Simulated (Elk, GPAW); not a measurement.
A GPAW input for a self-consistent single point of VPt (P1, 2 atoms in the cell) (DFT LDA (Perdew-Wang 92), plane waves, GPAW PAW datasets LDA (gpaw-data 1.0.1)):

```python
from ase import Atoms
from ase.units import GPa
from gpaw import GPAW, PW

atoms = Atoms(['V', 'Pt'],
              cell=[[2.632545, 0.000000, 0.000000],
                    [0.000000, 2.632545, 0.000000],
                    [0.000000, 0.000000, 3.814728]],
              positions=[[1.241987, 1.217721, 1.939251],
                         [0.074285, 0.098552, -0.031887]],
              pbc=True)

calc = GPAW(mode=PW(800),
            xc='LDA',
            kpts={'size': (8, 8, 6), 'gamma': True},
            occupations={'name': 'methfessel-paxton', 'width': 0.136, 'order': 0},
            nbands=-6,
            convergence={'forces': 0.001},
            symmetry={'symmorphic': False, 'tolerance': 0.0005},
            maxiter=100)

atoms.calc = calc

energy = atoms.get_potential_energy()
print('Energy (eV):', round(energy, 6))
forces = atoms.get_forces()
print('Forces (eV/Ang):')
print(forces.round(5))
stress = atoms.get_stress()
print('Stress (GPa, Voigt):', (stress / GPa).round(4))
```

**Question.** Write the same calculation as an input for Elk.

**Answer.** This is the input that was run; spellings and numerical settings could be chosen otherwise.

```
tasks
  0

xctype
  3

rgkmax
  8.0

gmaxvr
  14.0

nxlo
  2

lorbcnd
  .true.

rmtscf
  0.85

lmaxi
  3

stype
  0

swidth
  0.00499791

avec
    4.9747890608    0.0000000000    0.0000000000
    0.0000000000    4.9747890608    0.0000000000
    0.0000000000    0.0000000000    7.2087911599

sppath
  './'

atoms
  2   : nspecies
  'V.in'   : spfname
  1   : natoms; atposl, bfcmt below
  0.4717820000  0.4625640000  0.5083590000    0.0 0.0 0.0
  'Pt.in'   : spfname
  1   : natoms; atposl, bfcmt below
  0.0282180000  0.0374360000  -0.0083590000    0.0 0.0 0.0

ngridk
  8 8 6
```

Basis, cutoffs, solver keys and any potentials are the target program's own. This input uses DFT, LDA (PW92), all-electron FP-LAPW, Elk's shipped species files, APW+lo basis with extra local orbitals. LDA parametrisations can differ slightly between programs.

The starting cell comes from a database of computed structures (which also holds hypothetical and non-ambient phases and stackings), without a prior relaxation at this level. Its atoms were displaced at random from the sites of space group no. 123. For this run, on top of that: lattice scaled by 0.98.
